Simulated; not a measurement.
disilene (H₄Si₂), singlet, geometry from GFN2-xTB, atoms displaced at random by about 0.1 Å a coordinate; HF/aug-cc-pVDZ.

The input:
Input for the program:
```yaml
crystal:
  periodic: [false, false, false]
  atoms:
    - {symbol: Si, position_ang: [-1.26920449, -0.07831070, -0.33909896]}
    - {symbol: Si, position_ang: [0.95102550, 0.01595606, 0.27300481]}
    - {symbol: H, position_ang: [-1.96011568, 1.16129072, 0.03164033]}
    - {symbol: H, position_ang: [-1.96370257, -1.00829096, -0.00469266]}
    - {symbol: H, position_ang: [1.90224803, -1.05775717, -0.00460733]}
    - {symbol: H, position_ang: [1.72739153, 1.13712391, -0.16450616]}
basis:
  gaussian:
    orbitals: aug-cc-pVDZ
hamiltonian:
  xc: hf
relax: {max_displacement: 0.02}
```

Predict the main parts of the log of this run.


```
Functional definition: HF
944 factors; integrals over basis functions are off by at most 2.0e-4 eV
mean field evaluation 1: about -15783.3893 eV, gradient 1.2e1 eV
mean field evaluation 2: about -15783.3894 eV, gradient 1.2e1 eV
mean field evaluation 4: about -15784.3026 eV, gradient 6.6e-1 eV
mean field evaluation 8: about -15784.3068 eV, gradient 7.6e-4 eV
mean field -15784.30677829 eV, -580.0625751146 hartree, gradient 1.5e-5 eV, S^2 0.000000; 0 other end points of the search recorded, 0 dependent functions left out
the calculation of the forces begins
reference -15784.30677829 eV, -580.0625751146 hartree; 16, 16 occupied and 74, 74 virtual orbitals, 944 factors
relax step   1: F+E_penalty+E_count = -15784.30677829 eV  Δ(F+E_penalty+E_count) = +0.000e0 eV  max|allowed force component| = 7.702e0 eV/Å  Δτ_max = 0.0000 Å  (28 SCF iters, accepted)
these checks for a lower state are left out or cut short: starts, cluster_reference, orbital_swaps, neighbouring_geometries, increment
944 factors; integrals over basis functions are off by at most 2.0e-4 eV
mean field -15784.66477308 eV, -580.0757311806 hartree, gradient 2.3e-5 eV, S^2 0.000000; 0 other end points of the search recorded, 0 dependent functions left out
the calculation of the forces begins
reference -15784.66477308 eV, -580.0757311806 hartree; 16, 16 occupied and 74, 74 virtual orbitals, 944 factors
relax step   2: F+E_penalty+E_count = -15784.66477308 eV  Δ(F+E_penalty+E_count) = -3.580e-1 eV  max|allowed force component| = 6.128e0 eV/Å  Δτ_max = 0.0196 Å  (22 SCF iters, accepted)
these checks for a lower state are left out or cut short: starts, cluster_reference, orbital_swaps, neighbouring_geometries, increment
944 factors; integrals over basis functions are off by at most 2.2e-4 eV
mean field evaluation 16: about -15784.9400 eV, gradient 1.7e0 eV
mean field -15784.94856496 eV, -580.0861603398 hartree, gradient 2.2e-5 eV, S^2 0.000000; 0 other end points of the search recorded, 0 dependent functions left out
the calculation of the forces begins
reference -15784.94856496 eV, -580.0861603398 hartree; 16, 16 occupied and 74, 74 virtual orbitals, 944 factors
relax step   3: F+E_penalty+E_count = -15784.94856496 eV  Δ(F+E_penalty+E_count) = -2.838e-1 eV  max|allowed force component| = 4.774e0 eV/Å  Δτ_max = 0.0197 Å  (22 SCF iters, accepted)
these checks for a lower state are left out or cut short: starts, cluster_reference, orbital_swaps, neighbouring_geometries, increment
944 factors; integrals over basis functions are off by at most 2.5e-4 eV
mean field -15785.16782820 eV, -580.0942181154 hartree, gradient 2.1e-5 eV, S^2 0.000000; 0 other end points of the search recorded, 0 dependent functions left out
the calculation of the forces begins
reference -15785.16782820 eV, -580.0942181154 hartree; 16, 16 occupied and 74, 74 virtual orbitals, 944 factors
relax step   4: F+E_penalty+E_count = -15785.16782820 eV  Δ(F+E_penalty+E_count) = -2.193e-1 eV  max|allowed force component| = 3.609e0 eV/Å  Δτ_max = 0.0197 Å  (22 SCF iters, accepted)
these checks for a lower state are left out or cut short: starts, cluster_reference, orbital_swaps, neighbouring_geometries, increment
944 factors; integrals over basis functions are off by at most 2.8e-4 eV
mean field -15785.32679464 eV, -580.1000600241 hartree, gradient 1.8e-5 eV, S^2 0.000000; 0 other end points of the search recorded, 0 dependent functions left out
the calculation of the forces begins
reference -15785.32679464 eV, -580.1000600241 hartree; 16, 16 occupied and 74, 74 virtual orbitals, 944 factors
relax step   5: F+E_penalty+E_count = -15785.32679464 eV  Δ(F+E_penalty+E_count) = -1.590e-1 eV  max|allowed force component| = 2.635e0 eV/Å  Δτ_max = 0.0195 Å  (22 SCF iters, accepted)
these checks for a lower state are left out or cut short: starts, cluster_reference, orbital_swaps, neighbouring_geometries, increment
944 factors; integrals over basis functions are off by at most 3.1e-4 eV
[...]
relax step   6: F+E_penalty+E_count = -15785.43615016 eV  Δ(F+E_penalty+E_count) = -1.094e-1 eV  max|allowed force component| = 1.840e0 eV/Å  Δτ_max = 0.0195 Å  (22 SCF iters, accepted)
relax step   7: F+E_penalty+E_count = -15785.50973702 eV  Δ(F+E_penalty+E_count) = -7.359e-2 eV  max|allowed force component| = 1.210e0 eV/Å  Δτ_max = 0.0195 Å  (21 SCF iters, accepted)
relax step   8: F+E_penalty+E_count = -15785.56361941 eV  Δ(F+E_penalty+E_count) = -5.388e-2 eV  max|allowed force component| = 7.447e-1 eV/Å  Δτ_max = 0.0195 Å  (21 SCF iters, accepted)
relax step   9: F+E_penalty+E_count = -15785.61063117 eV  Δ(F+E_penalty+E_count) = -4.701e-2 eV  max|allowed force component| = 4.328e-1 eV/Å  Δτ_max = 0.0195 Å  (21 SCF iters, accepted)
relax step  10: F+E_penalty+E_count = -15785.64820624 eV  Δ(F+E_penalty+E_count) = -3.758e-2 eV  max|allowed force component| = 3.497e-1 eV/Å  Δτ_max = 0.0195 Å  (21 SCF iters, accepted)
relax step  11: F+E_penalty+E_count = -15785.67519452 eV  Δ(F+E_penalty+E_count) = -2.699e-2 eV  max|allowed force component| = 3.159e-1 eV/Å  Δτ_max = 0.0196 Å  (21 SCF iters, accepted)
relax step  12: F+E_penalty+E_count = -15785.69596293 eV  Δ(F+E_penalty+E_count) = -2.077e-2 eV  max|allowed force component| = 2.659e-1 eV/Å  Δτ_max = 0.0200 Å  (21 SCF iters, accepted)
relax step  13: F+E_penalty+E_count = -15785.71336787 eV  Δ(F+E_penalty+E_count) = -1.740e-2 eV  max|allowed force component| = 2.203e-1 eV/Å  Δτ_max = 0.0200 Å  (21 SCF iters, accepted)
relax step  14: F+E_penalty+E_count = -15785.72596966 eV  Δ(F+E_penalty+E_count) = -1.260e-2 eV  max|allowed force component| = 1.831e-1 eV/Å  Δτ_max = 0.0195 Å  (21 SCF iters, accepted)
relax step  15: F+E_penalty+E_count = -15785.73573731 eV  Δ(F+E_penalty+E_count) = -9.768e-3 eV  max|allowed force component| = 1.562e-1 eV/Å  Δτ_max = 0.0194 Å  (21 SCF iters, accepted)
relax step  16: F+E_penalty+E_count = -15785.74309470 eV  Δ(F+E_penalty+E_count) = -7.357e-3 eV  max|allowed force component| = 1.206e-1 eV/Å  Δτ_max = 0.0195 Å  (21 SCF iters, accepted)
relax step  17: F+E_penalty+E_count = -15785.74871763 eV  Δ(F+E_penalty+E_count) = -5.623e-3 eV  max|allowed force component| = 9.505e-2 eV/Å  Δτ_max = 0.0195 Å  (21 SCF iters, accepted)
relax step  18: F+E_penalty+E_count = -15785.75297853 eV  Δ(F+E_penalty+E_count) = -4.261e-3 eV  max|allowed force component| = 7.040e-2 eV/Å  Δτ_max = 0.0198 Å  (21 SCF iters, accepted)
relax step  19: F+E_penalty+E_count = -15785.75612568 eV  Δ(F+E_penalty+E_count) = -3.147e-3 eV  max|allowed force component| = 5.152e-2 eV/Å  Δτ_max = 0.0199 Å  (20 SCF iters, accepted)
[...]
944 factors; integrals over basis functions are off by at most 4.9e-4 eV
mean field -15785.75828731 eV, -580.1159170874 hartree, gradient 1.7e-5 eV, S^2 0.000000; 0 other end points of the search recorded, 0 dependent functions left out
the calculation of the forces begins
reference -15785.75828731 eV, -580.1159170874 hartree; 16, 16 occupied and 74, 74 virtual orbitals, 944 factors
relax step  20: F+E_penalty+E_count = -15785.75828731 eV  Δ(F+E_penalty+E_count) = -2.162e-3 eV  max|allowed force component| = 3.452e-2 eV/Å  Δτ_max = 0.0200 Å  (20 SCF iters, accepted)
these checks for a lower state are left out or cut short: starts, cluster_reference, orbital_swaps, neighbouring_geometries, increment
944 factors; integrals over basis functions are off by at most 5.0e-4 eV
mean field -15785.75974623 eV, -580.1159707017 hartree, gradient 1.5e-5 eV, S^2 0.000000; 0 other end points of the search recorded, 0 dependent functions left out
the calculation of the forces begins
reference -15785.75974623 eV, -580.1159707017 hartree; 16, 16 occupied and 74, 74 virtual orbitals, 944 factors
relax step  21: F+E_penalty+E_count = -15785.75974623 eV  Δ(F+E_penalty+E_count) = -1.459e-3 eV  max|allowed force component| = 2.568e-2 eV/Å  Δτ_max = 0.0195 Å  (20 SCF iters, accepted)
these checks for a lower state are left out or cut short: starts, cluster_reference, orbital_swaps, neighbouring_geometries, increment
944 factors; integrals over basis functions are off by at most 5.0e-4 eV
mean field -15785.76058850 eV, -580.1160016544 hartree, gradient 1.6e-5 eV, S^2 0.000000; 0 other end points of the search recorded, 0 dependent functions left out
the calculation of the forces begins
reference -15785.76058850 eV, -580.1160016544 hartree; 16, 16 occupied and 74, 74 virtual orbitals, 944 factors
relax step  22: F+E_penalty+E_count = -15785.76058850 eV  Δ(F+E_penalty+E_count) = -8.423e-4 eV  max|allowed force component| = 1.260e-2 eV/Å  Δτ_max = 0.0200 Å  (20 SCF iters, accepted)
these checks for a lower state are left out or cut short: starts, cluster_reference, orbital_swaps, neighbouring_geometries, increment
944 factors; integrals over basis functions are off by at most 5.0e-4 eV
mean field -15785.76088817 eV, -580.1160126674 hartree, gradient 1.1e-5 eV, S^2 0.000000; 0 other end points of the search recorded, 0 dependent functions left out
the calculation of the forces begins
reference -15785.76088817 eV, -580.1160126674 hartree; 16, 16 occupied and 74, 74 virtual orbitals, 944 factors
relax step  23: F+E_penalty+E_count = -15785.76088817 eV  Δ(F+E_penalty+E_count) = -2.997e-4 eV  max|allowed force component| = 1.754e-3 eV/Å  Δτ_max = 0.0187 Å  (21 SCF iters, accepted)
944 factors; integrals over basis functions are off by at most 5.0e-4 eV
mean field evaluation 128: about -15785.7609 eV, gradient 1.6e-4 eV
mean field -15785.76088817 eV, -580.1160126674 hartree, gradient 1.1e-5 eV, S^2 0.000000; 1 other end points of the search recorded, 0 dependent functions left out
the calculation of the forces begins
reference -15785.76088817 eV, -580.1160126674 hartree; 16, 16 occupied and 74, 74 virtual orbitals, 944 factors
Total energy: -15785.76088817 eV, -580.1160126674 hartree
Atom 0 at    -1.168841     0.019897    -0.054510 Å, force     0.001536     0.000022     0.001545 eV/Å
Atom 1 at     0.964730     0.036382    -0.014865 Å, force    -0.001754     0.000098    -0.001681 eV/Å
Atom 2 at    -1.968042     1.259610    -0.105068 Å, force    -0.000405     0.000253    -0.000469 eV/Å
Atom 3 at    -1.951259    -1.231066    -0.021390 Å, force     0.000236    -0.000308    -0.000375 eV/Å
Atom 4 at     1.764856    -1.202729     0.035690 Å, force    -0.000155    -0.000478     0.000467 eV/Å
Atom 5 at     1.746198     1.287918    -0.048117 Å, force     0.000541     0.000413     0.000513 eV/Å
Dipole moment:     0.000005    -0.000173     0.000006 e Å
```
